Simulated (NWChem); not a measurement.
Species: C₃H₃F₃; SMILES F/C=C\C(F)F

```xyz
9

F      0.6911    -2.1054     0.0000
C     -0.5578    -1.6040     0.0000
C     -0.8016    -0.2987     0.0000
C      0.2657     0.7428     0.0000
F      0.1264     1.5484     1.1008
F      0.1264     1.5484    -1.1008
H     -1.3128    -2.3838     0.0000
H     -1.8296     0.0485     0.0000
H      1.2778     0.3304     0.0000
```
Atoms are numbered in this order, from 1.

All runs: NWChem. Pople sets run with spherical d functions. Coordinates come from a B3LYP/6-31G* (spherical d) optimisation. GIAO values for the isolated, static molecule; σ is the absolute isotropic shielding, δ = σ(reference) − σ with the isolated reference molecule computed at the same levels (13C: tetramethylsilane, 19F: trichlorofluoromethane, 1H: tetramethylsilane).

Estimate the computed values for B3LYP/6-31G*. Quantities: δ F1 (ppm); δ C2 (ppm); δ C3 (ppm); δ C4 (ppm); δ F5 (ppm); δ H7 (ppm); δ H9 (ppm).


```yaml
"δ F1 (ppm)": -118.9
"δ C2 (ppm)": 147.5
"δ C3 (ppm)": 104.1
"δ C4 (ppm)": 109.3
"δ F5 (ppm)": -132.6
"δ H7 (ppm)": 6.58
"δ H9 (ppm)": 6.70
```
